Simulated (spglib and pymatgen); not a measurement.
# Rb$_{9}$O$_{2}$ structure problem

This cell was written in a non-standard basis with a shifted origin.

```yaml
crystal:
  lattice:
    - [-2.53911, 12.11429, 1.81010]
    - [-15.47713, 10.26173, -3.94023]
    - [8.28299, 8.90020, 13.95343]
  atoms:
    - { symbol: O, position: [0.50503, 0.03063, 0.43165] }
    - { symbol: O, position: [0.90083, 0.07803, 0.97905] }
    - { symbol: O, position: [0.10293, 0.80883, 0.70985] }
    - { symbol: O, position: [0.30293, 0.29983, 0.70085] }
    - { symbol: Rb, position: [0.81363, 0.66983, 0.93385] }
    - { symbol: Rb, position: [0.10563, 0.67713, 0.07815] }
    - { symbol: Rb, position: [0.31823, 0.71283, 0.47685] }
    - { symbol: Rb, position: [0.77193, 0.92483, 0.45015] }
    - { symbol: Rb, position: [0.93503, 0.38863, 0.78965] }
    - { symbol: Rb, position: [0.65303, 0.95643, 0.85745] }
    - { symbol: Rb, position: [0.30023, 0.43153, 0.33255] }
    - { symbol: Rb, position: [0.17653, 0.19373, 0.45645] }
    - { symbol: Rb, position: [0.88253, 0.93523, 0.96055] }
    - { symbol: Rb, position: [0.59223, 0.43883, 0.47685] }
    - { symbol: Rb, position: [0.52333, 0.17343, 0.45015] }
    - { symbol: Rb, position: [0.75283, 0.15223, 0.55325] }
    - { symbol: Rb, position: [0.95273, 0.19153, 0.95425] }
    - { symbol: Rb, position: [0.63393, 0.18383, 0.96055] }
    - { symbol: Rb, position: [0.45313, 0.91713, 0.45645] }
    - { symbol: Rb, position: [0.22933, 0.91493, 0.95425] }
    - { symbol: Rb, position: [0.08763, 0.39583, 0.93385] }
    - { symbol: Rb, position: [0.47083, 0.72003, 0.62105] }
```

Find the space group, the conventional cell and the occupied Wyckoff positions.

Monoclinic, point group 2/m, Pearson symbol mP22; the primitive cell holds 22 atoms. Sites, in one of the equivalent choices of origin:

Space group P2₁/m (No. 11); a = 8.427 Å, b = 14.279 Å, c = 11.774 Å, α = γ = 90.00°, β = 105.54°

```
atom  site  symmetry       x       y       z
----  ----  --------  ------  ------  ------
Rb      4f         1  0.7262  0.1130  0.4547
Rb      4f         1  0.9395  0.1257  0.1843
Rb      2e         m  0.0255  0.2500  0.8983
Rb      2e         m  0.1478  0.2500  0.4957
Rb      2e         m  0.5664  0.2500  0.1507
Rb      4f         1  0.3870  0.6117  0.1359
O       2e         m  0.8455  0.2500  0.3410
O       2e         m  0.7784  0.2500  0.0047
```

Structure: Materials Project mp-27561, relaxed with DFT. (spglib and pymatgen; tolerance 0.01 Å.)
